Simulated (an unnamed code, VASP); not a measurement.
**HgGe: VASP beside the unnamed code**

Wanted: the spread between two codes on one cell, functional and k mesh. The cell is invented: As first built, before any earlier steps moved the atoms (in the runner's words): it takes the MgZr structure with all of its atoms replaced by other elements, volume scaled by an estimate. It may not be a known or stable phase. The cell is taken from a series of VASP runs on this material, whose earlier steps may have relaxed, scaled or displaced it; both programs get it as it stands.

Method: plane waves, with VASP 6.6.1 beside it; zone-centre phonons at LDA, in the unnamed code.

## (1) The starting structure

It takes space group Cm (No. 8, monoclinic). The conventional cell has a = 5.380 Å, b = 2.949 Å, c = 5.599 Å, α = 90.00°, β = 115.23°, γ = 90.00°. Nearest to Hg lie 6 Ge at 2.93 to 3.17 Å and 6 Hg at 2.95 to 3.07 Å. Nearest to Ge lie 6 Hg at 2.93 to 3.17 Å and 6 Ge at 2.95 to 3.07 Å. As first built, before any earlier steps moved the atoms (in the runner's words): sites of the MgZr structure (space group 166) filled with other elements, volume scaled by an estimate. Farther neighbours are not listed.

## (2) the unnamed code: zone-centre phonons, LDA

The unnamed code runs on its default PAW (the set named soft_2) files.

Second derivatives magnify differences that forces hide, and they need a tight electronic threshold.

The input, input.yaml:

```yaml
crystal:
  lattice:
    - [2.6847845886, -1.4743834336, -0.1659562074]
    - [2.6847845886, 1.4743834336, -0.1659562074]
    - [-2.0691724146, 0.0, 5.2024629283]
  atoms:
    - { symbol: Hg, position: [0.0012163761, 0.0012163761, 0.9995450155] }
    - { symbol: Ge, position: [0.4983348269, 0.4983348269, 0.4997829845] }
hamiltonian:
  xc: lda
  pseudopotentials: { kind: paw }
kpoints:
  mp_grid: { grid: [8, 8, 4] }
scf:
  occupations: { method: fermi_dirac, width: 0.05 }
phonons:
  method: dfpt
  qpoints: [[0, 0, 0]]
```

Run with:

```sh
dft run input.yaml --threads 4 --pin off --max-ram 9216MiB --backend cpu --events-out ev --progress --plain --runs-dir out
```

Numbers of over 12 decimals in the logs are rounded to 6 here.

The log of the run:

```text
zone centre: on kpoints.mp_grid the ground state, and the responses unless they are solved on pairs of k-points, stand on 78 of the mesh's 256 k-points, reduced under 2 symmetry operations, with k and −k counted as one. Each operation leaves every solved displacement unchanged or reverses it
Engine: dft, aarch64-unknown-linux-gnu
Pseudopotentials: kind: paw
Pseudopotential: Hg, paw, valence charge 20, recommended cutoff 420 eV (normal), Hg.paw
Pseudopotential: Ge, paw, valence charge 14, recommended cutoff 420 eV (normal), Ge.paw
Functional definition: SPW92
  exchange = slater_x
  correlation = pw_c
Crystal: 2 atoms, lattice volume = 40.174 Å³
Basis set: ecut = 420 eV, 777 PW (Γ), exchange–correlation on 48×48×80 points (8 copies of the dense FFT grid, shifted against one another)
Bands: 21, of which v1, the nominal top of the filled ones, is band 17 counted from 1 (16 counted from 0)
Symmetry: 2 space group operations
k-points: 78 of 256 (time reversal used)
Non-local potential: Hg, projectors of the file, l = 0: 3, l = 1: 2, l = 2: 2, l = 3: 1
Non-local potential: Ge, projectors of the file, l = 0: 2, l = 1: 2, l = 2: 3, l = 3: 1
PAW form: soft (Blöchl's): semilocal exchange-correlation on the pseudo side does not see the compensation charge
PAW frozen core: Hg, regenerated for the run's functional, and the local potential with it (the file was generated under x = pbe(κ = 0.804, μ = 0.219515), c = pbe(β = 0.066725))
PAW frozen core: Ge, regenerated for the run's functional, and the local potential with it (the file was generated under x = pbe(κ = 0.804, μ = 0.219515), c = pbe(β = 0.066725))
PAW one-centre angular grid: Hg, 590 points (default); XC on 64 Gauss nodes
PAW one-centre angular grid: Ge, 590 points (default); XC on 64 Gauss nodes
Initial density: superposition of atomic densities (neutral atoms: chi_scale 0, normalization atom), corrected by the library's trained network
Initial wavefunctions: pseudopotential atomic-orbital guess
Functional: x = slater, c = lda
SCF iter   1: F=—  HF=-17737.676644 eV  |F-HF|=—  |Δ(HF+E_count)|=         —  Δρ=5.60e-3  dr2=1.12e-2  ethr=1.77e-3  ⟨swp⟩=5.6  Hψ=6690  notcnv=0
preconditioner: auto → Kerker (q_TF=auto, 2.653 Å⁻¹)  [metal: Δε(μ)=0.063 eV  Ē_g=18.005 eV  σ=0.050 eV  W_gap=0.30  n_scr=16 (ndim 8)  ℏωp=29.9 eV  f_vac=0.000  D(μ)=0.94/eV (n_scr^D=2)]
SCF iter   2: F=—  HF=-17737.674428 eV  |F-HF|=—  |Δ(HF+E_count)|=   2.22e-3  Δρ=2.73e-3  dr2=2.83e-3  ethr=3.31e-5  ⟨swp⟩=2.7  Hψ=3256  notcnv=0
SCF iter   3: F=—  HF=-17737.673642 eV  |F-HF|=—  |Δ(HF+E_count)|=   7.86e-4  Δρ=7.77e-4  dr2=1.82e-4  ethr=8.32e-6  ⟨swp⟩=2.3  Hψ=2142  notcnv=0
SCF iter   4: F=—  HF=-17737.673582 eV  |F-HF|=—  |Δ(HF+E_count)|=   6.05e-5  Δρ=2.64e-4  dr2=3.28e-5  ethr=5.34e-7  ⟨swp⟩=2.0  Hψ=2080  notcnv=0
SCF iter   5: F=—  HF=-17737.673566 eV  |F-HF|=—  |Δ(HF+E_count)|=   1.56e-5  Δρ=8.29e-5  dr2=3.15e-6  ethr=9.64e-8  ⟨swp⟩=2.0  Hψ=2568  notcnv=0
SCF iter   6: F=—  HF=-17737.673557 eV  |F-HF|=—  |Δ(HF+E_count)|=   9.41e-6  Δρ=2.53e-5  dr2=1.97e-7  ethr=9.26e-9  ⟨swp⟩=2.0  Hψ=2637  notcnv=0
SCF iter   7: F=—  HF=-17737.673557 eV  |F-HF|=—  |Δ(HF+E_count)|=   3.60e-8  Δρ=5.76e-6  dr2=2.06e-8  ethr=5.79e-10  ⟨swp⟩=2.2  Hψ=2716  notcnv=0
SCF iter   8: F=—  HF=-17737.673557 eV  |F-HF|=—  |Δ(HF+E_count)|=   3.22e-9  Δρ=9.17e-7  dr2=6.63e-10  ethr=6.05e-11  ⟨swp⟩=2.0  Hψ=2112  notcnv=0
SCF iter   9: F=—  HF=-17737.673557 eV  |F-HF|=—  |Δ(HF+E_count)|=  1.13e-10  Δρ=1.79e-7  dr2=1.49e-11  ethr=1.95e-12  ⟨swp⟩=2.0  Hψ=2547  notcnv=0
SCF iter  10: F=-17737.673557 eV  HF=-17737.673557 eV  |F-HF|=7.28e-12  |Δ(HF+E_count)|=  7.28e-12  Δρ=3.75e-8  dr2=9.46e-13  ethr=1.00e-12  ⟨swp⟩=5.3  Hψ=6469  notcnv=0
SCF 1 converged in 10 iterations: F = -17737.673557 eV  dr2 = 9.46e-13
  greatest PAW one-centre occupation: 1.000 electrons in one spin orbital (limit 2), on the Hg atom at site 0 (counted from 0), in its partial waves of l = 0
DFPT response loops at Γ: preconditioner auto → Kerker (q_TF=auto, 2.653 Å⁻¹) (partly filled bands, converged f_vac=0.000); β = 1.00, the filter's whole step (`scf.mixing.beta` (0.50) is not read by the response loops under this deck's `scf.mixing.preconditioner`; to damp them name `kerker` or `kerker_dos`, under which they read `scf.mixing.beta`, and type it under 1.00, their step now; both keys bind the ground state too); Broyden in place of MSR1
SCF converged after 10 iterations
Free energy (F): -17737.673557 eV
Harris-Foulkes:  -17737.673557 eV  (|F-HF|=7.28e-12)
Internal energy: -17737.665909 eV  (E = F + TS)
E sigma→0 (E₀):  -17737.669733 eV
Entropy (-TS):   -0.007647 eV (-3.824 meV/atom)
Fermi energy:    13.903521 eV
--- Per-component energies (eV) ---
  E_band       = -487.664209
  E_kinetic    = 716.014718
  E_local      = -4577.266308  (includes V_loc(G=0)·N_el)
  E_nonlocal   = 496.807480
  E_hartree    = 1980.469171
  E_xc         = -295.292044
  E_vxc        = -328.447659  (∫ρ·V_xc dr)
  E_paw        = -11591.491779  (= ΣΔE_a)
  E_vpaw       = -755.711893  (= ΣTr[D̂ρ^β])
  E_aug_tail   = 0.001145  (compensation charges beyond the density's cutoff)
  E_ewald      = -4469.392710
  E_core_change = 2.484419  (= ΣΔE_core)
  E_smearing   = -0.007647  (= −TS)
  E_closure    = 0.000000  (closes the sum)
  Σ components = -17737.673557   (vs F -17737.673557, Δ=0.00e0)
--- Band table (eV; the first three rows and the last of 78) ---
  k-point 0: bands = [... 13 lower, 7.3427, 7.4699, 9.5518, 9.7997, 20.6610, 21.7981, 25.1920, 26.3577]
  k-point 1: bands = [... 13 lower, 7.1236, 7.3465, 7.4714, 13.2310, 20.8746, 21.8748, 22.0729, 25.9158]
  k-point 2: bands = [... 13 lower, 6.6975, 7.3307, 7.4728, 17.3626, 17.5679, 21.1256, 21.9547, 25.6044]
  k-point 77: bands = [... 13 lower, 7.2332, 8.0238, 10.0833, 14.1939, 14.7650, 16.1084, 16.7235, 19.1558]
--- Phonons (Γ-DFPT): 6 representative perturbations + reference, on 78 of 256 k-points (Σ response iterations 18) ---
  k mesh reduced under 2 symmetry operations, with k and −k counted as one. Each operation leaves every solved displacement unchanged or reverses it
  ASR residual: 1.620e-4 → 0.000e0 eV/Å²; symmetrization residual: 3.315e-5 eV/Å²
  ASR residual per site (eV/Å²): 1.62e-4 2.33e-5
  Γ frequencies (cm⁻¹): -16.12 -13.89 0.00 0.00 0.00 125.93
  non-analytic LO–TO correction: not included (Born effective charges unavailable; polar crystals: no LO–TO splitting at Γ)
--- Phonons (arbitrary-q DFPT): 1 explicit q-point ---
  q = [0, 0, 0] (of the zone-centre solve; hermiticity 2.18e-5, symmetrization 9.78e-14): -16.12 -13.89 -0.00 -0.00 0.00 125.93
  sum rule: each row above includes the acoustic sum rule's correction from the zone centre's row sums; it moved no ω² by more than (0.48 cm⁻¹)²
```

Wall time 10 s (4 threads of Arm Neoverse V2, shared host); peak memory 0.48 GiB.

[end of part 1 of 2]

[Lines on the potential files, build, host, timing and source positions are cut from VASP's logs without a mark.]

[Logs are printed without paths, hosts, clocks, repeated set-up lines and the standing remarks that a program may print on its own settings, such as how far it seeks lower states.]

[Hosts, paths, dates, database ids (printed as entryN), source tags and the programs' standing remarks are cut or masked in the printed files.]
